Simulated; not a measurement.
# CdTe in P6₃/mmc

Space group P6₃/mmc (No. 194); a = 4.3360 Å, b = 4.3360 Å, c = 7.1407 Å, α = 90.00°, β = 90.00°, γ = 120.00°

| atom | site | symmetry | x | y | z |
|---|---|---|---|---|---|
| Cd | 2a | -3m. | 0.0000 | 0.0000 | 0.0000 |
| Te | 2c | -6m2 | 0.3333 | 0.6667 | 0.2500 |

### Question
List all atoms of the conventional cell.

### Answer
4 atoms, in fractional coordinates:

```json
[
 {"atom": "Cd", "x": "0.0000", "y": "0.0000", "z": "0.0000"},
 {"atom": "Cd", "x": "0.0000", "y": "0.0000", "z": "0.5000"},
 {"atom": "Te", "x": "0.3333", "y": "0.6667", "z": "0.2500"},
 {"atom": "Te", "x": "0.6667", "y": "0.3333", "z": "0.7500"}
]
```

The structure was relaxed: PBE, not spin-polarised, no dispersion term. This is a model phase: the elements were set into a structure type, and it need not exist. By spglib and pymatgen, symprec 0.01 Å.
